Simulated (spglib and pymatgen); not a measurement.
Space group Pnma (No. 62); a = 10.7131 Å, b = 4.6165 Å, c = 16.8809 Å, α = β = γ = 90.00°

```
atom  site  symmetry       x       y       z
----  ----  --------  ------  ------  ------
Ba      4c       .m.  0.2720  0.2500  0.1800
Yb      4c       .m.  0.3833  0.2500  0.4299
Yb      4c       .m.  0.0903  0.7500  0.4181
Se      4c       .m.  0.1577  0.2500  0.8363
Se      4c       .m.  0.1728  0.2500  0.5365
Se      4c       .m.  0.0693  0.2500  0.3201
Se      4c       .m.  0.0617  0.7500  0.1039
```

**Question.** Generate every atomic position in the conventional cell.

**Answer.** 28 atoms, in fractional coordinates:

| atom | x | y | z |
|---|---|---|---|
| Ba | 0.2280 | 0.7500 | 0.6800 |
| Ba | 0.2720 | 0.2500 | 0.1800 |
| Ba | 0.7280 | 0.7500 | 0.8200 |
| Ba | 0.7720 | 0.2500 | 0.3200 |
| Yb | 0.1167 | 0.7500 | 0.9299 |
| Yb | 0.3833 | 0.2500 | 0.4299 |
| Yb | 0.6167 | 0.7500 | 0.5701 |
| Yb | 0.8833 | 0.2500 | 0.0701 |
| Yb | 0.0903 | 0.7500 | 0.4181 |
| Yb | 0.4097 | 0.2500 | 0.9181 |
| Yb | 0.5903 | 0.7500 | 0.0819 |
| Yb | 0.9097 | 0.2500 | 0.5819 |
| Se | 0.1577 | 0.2500 | 0.8363 |
| Se | 0.3423 | 0.7500 | 0.3363 |
| Se | 0.6577 | 0.2500 | 0.6637 |
| Se | 0.8423 | 0.7500 | 0.1637 |
| Se | 0.1728 | 0.2500 | 0.5365 |
| Se | 0.3272 | 0.7500 | 0.0365 |
| Se | 0.6728 | 0.2500 | 0.9635 |
| Se | 0.8272 | 0.7500 | 0.4635 |
| Se | 0.0693 | 0.2500 | 0.3201 |
| Se | 0.4307 | 0.7500 | 0.8201 |
| Se | 0.5693 | 0.2500 | 0.1799 |
| Se | 0.9307 | 0.7500 | 0.6799 |
| Se | 0.0617 | 0.7500 | 0.1039 |
| Se | 0.4383 | 0.2500 | 0.6039 |
| Se | 0.5617 | 0.7500 | 0.3961 |
| Se | 0.9383 | 0.2500 | 0.8961 |

Structure: Materials Project mp-1193192, relaxed with DFT. Analysis: spglib and pymatgen, 0.01 Å.
